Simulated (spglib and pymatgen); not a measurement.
# Al13Os4 structure problem

An unreduced description of a crystal follows.

```
CELL_PARAMETERS angstrom
      8.78406     2.10366     0.00000
     -3.42032     4.20733     7.00628
      8.78406    -2.10366     0.00000
ATOMIC_POSITIONS crystal
  Al 0.46792 0.25597 0.76634
  Al 0.90122 0.66847 0.02464
  Al 0.05112 0.84637 0.53034
  Al 0.48252 0.41667 0.10234
  Al 0.97152 0.13407 0.02614
  Al 0.54752 0.96827 0.27054
  Al 0.61782 0.43387 0.27204
  Al 0.74162 0.48337 0.49484
  Al 0.28802 0.89277 0.86004
  Al 0.03652 0.68567 0.19434
  Al 0.23102 0.20957 0.43664
  Al 0.75952 0.05117 0.64834
  Al 0.77742 0.61897 0.80184
  Os 0.26182 0.34337 0.73504
  Os 0.25722 0.75897 0.56164
  Os 0.05512 0.24617 0.33394
  Os 0.46392 0.85617 0.96274
```

Problem. What is the symmetry of this crystal? Give space group, standard cell and sites.

Solution. Monoclinic, point group 2/m, Pearson symbol mS34; the primitive cell holds 17 atoms. Sites, in one of the equivalent choices of origin:

Space group C2/m (No. 12); a = 17.5681 Å, b = 4.2073 Å, c = 7.7966 Å, α = 90.00°, β = 116.02°, γ = 90.00°

| atom | site | symmetry | x | y | z |
|---|---|---|---|---|---|
| Al | 4i | m | 0.1299 | 0.0000 | 0.1584 |
| Al | 4i | m | 0.2949 | 0.5000 | 0.0829 |
| Al | 4i | m | 0.4132 | 0.0000 | 0.2048 |
| Al | 4i | m | 0.0885 | 0.5000 | 0.3655 |
| Al | 4i | m | 0.2590 | 0.0000 | 0.6173 |
| Al | 4i | m | 0.0857 | 0.0000 | 0.5678 |
| Al | 2b | 2/m | 0.0000 | 0.5000 | 0.0000 |
| Os | 4i | m | 0.0094 | 0.0000 | 0.8050 |
| Os | 4i | m | 0.2945 | 0.0000 | 0.2922 |

Coordinates from mp-567929 of the Materials Project (computed, not measured). Analysis: spglib and pymatgen, 0.01 Å.
